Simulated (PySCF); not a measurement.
Gas-phase reaction: SiHCl₃ + 2 Cl + H₂SiO = SiCl₃OH + SiH₂Cl₂

Method: PySCF energies plus ideal-gas RRHO corrections (1 bar). † marks an energy on the PBE0/def2-TZVP geometry and frequencies; other levels use their own. CCSD(T) freezes the core. 6-31G* has spherical d functions here. Open shells (unrestricted): Cl (multiplicity 2, electronic degeneracy 6); the rest are closed-shell singlets. Spin-orbit splitting is ignored; it lowers the true energy and changes the entropy of Cl. B3LYP is the form with VWN-RPA correlation. H₂SiO, SiCl₃OH: computed as isolated molecules; such fragments, hydroxides, amides, oligomers or adducts are transient or little studied in the gas. CCSD(T) isn't extrapolated to the basis-set limit; its ΔH°(298 K) is -726.6 kJ in def2-SVP and -775.4 kJ in def2-TZVPP. The harmonic model lacks anharmonicity and excited electronic states, which grow with temperature; levels with a mode under 35 cm⁻¹ are left out. Internal rotation in SiCl₃OH is treated as a harmonic vibration of one conformer, which makes the entropy rough. Warning, large T1 diagnostic: H₂SiO (CCSD(T)/def2-TZVPP†).

ΔH° and ΔS° at 298 K: B3LYP/6-31G* -724 kJ, -247 J/K; BLYP/def2-TZVP† -718 kJ, -247 J/K; CCSD(T)/def2-TZVPP† -775 kJ, -247 J/K; HF/def2-TZVP† -658 kJ, -247 J/K.

### Question
With the heat capacities included, give log10 K (1 bar) at 600, 800, 1000, 1400, 1800 K from B3LYP/6-31G*, BLYP/def2-TZVP†, CCSD(T)/def2-TZVPP†, HF/def2-TZVP†.

### Answer
```
T (K)  B3LYP/6-31G*  BLYP/def2-TZVP†  CCSD(T)/def2-TZVPP†  HF/def2-TZVP†
-----  ------------  ---------------  -------------------  -------------
600            50.2             49.7                 54.6           44.5
800            34.5             34.1                 37.8           30.2
1000           25.0             24.7                 27.7           21.6
1400           14.3             14.1                 16.2           11.8
1800            8.3              8.2                  9.8            6.4
```
